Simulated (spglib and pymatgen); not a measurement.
```
CELL_PARAMETERS angstrom
      6.59282     0.00000     0.00000
      0.00000     6.58204     0.00000
     -0.08596     0.00000     6.56467
ATOMIC_POSITIONS crystal
  Mn 0.00000 0.00000 0.00000
  Mn 0.00000 0.50000 0.50000
  Cd 0.50000 0.00000 0.50000
  Cd 0.50000 0.50000 0.00000
  Se 0.09177 0.38619 0.88862
  Se 0.90823 0.61381 0.11138
  Se 0.90823 0.88619 0.61138
  Se 0.09177 0.11381 0.38862
  Se 0.38097 0.59692 0.40032
  Se 0.61903 0.40308 0.59968
  Se 0.61903 0.09692 0.09968
  Se 0.38097 0.90308 0.90032
```

**Question.** Convert this structure to an XYZ file.

**Answer.** 
```xyz
12
Lattice="6.5928 0.0000 0.0000 0.0000 6.5820 0.0000 -0.0860 0.0000 6.5647" Properties=species:S:1:pos:R:3 pbc="T T T"
Mn     0.0000     0.0000     0.0000
Mn    -0.0430     3.2910     3.2823
Cd     3.2534     0.0000     3.2823
Cd     3.2964     3.2910     0.0000
Se     0.5286     2.5419     5.8335
Se     5.9782     4.0401     0.7312
Se     5.9352     5.8329     4.0135
Se     0.5716     0.7491     2.5512
Se     2.4773     3.9290     2.6280
Se     4.0296     2.6531     3.9367
Se     4.0726     0.6379     0.6544
Se     2.4343     5.9441     5.9103
```

Coordinates from mp-1221690 of the Materials Project (computed, not measured). By spglib and pymatgen, symprec 0.01 Å.
